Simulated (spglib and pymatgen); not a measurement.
**Ti(PS₃)₂ in Fdd2**

```cif
data_P16S48Ti8
_chemical_formula_sum 'Ti8 P16 S48'
_space_group_name_H-M_alt 'Fdd2'
_space_group_IT_number 43
_space_group_name_Hall 'F 2 -2d'
_cell_length_a 7.90429
_cell_length_b 11.22273
_cell_length_c 21.18647
_cell_angle_alpha 90.000
_cell_angle_beta 90.000
_cell_angle_gamma 90.000
loop_
_atom_site_label
_atom_site_type_symbol
_atom_site_symmetry_multiplicity
_atom_site_Wyckoff_symbol
_atom_site_fract_x
_atom_site_fract_y
_atom_site_fract_z
_atom_site_occupancy
Ti1 Ti 8 a 0.00000 0.00000 0.39921 1
P1 P 16 b 0.10882 0.06258 0.56236 1
S1 S 16 b 0.01796 0.22939 0.57296 1
S2 S 16 b 0.22025 0.02298 0.47852 1
S3 S 16 b 0.01534 0.21689 0.38531 1
```

### Question
Decompose the zone-centre vibrations into irreducible representations and say which are IR or Raman active.

### Answer
Point group mm2, 18 atoms in the primitive cell, 54 modes. Γ = 13A1 + 13A2 + 14B1 + 14B2. Acoustic: A1 + B1 + B2. IR active: 12A1 + 13B1 + 13B2. Raman active: 12A1 + 13A2 + 13B1 + 13B2. Silent: none. (Labels as in phonopy's character tables, standard setting.)…

Structure: Materials Project mp-13666, relaxed with DFT. Analysis: spglib and pymatgen, 0.01 Å.
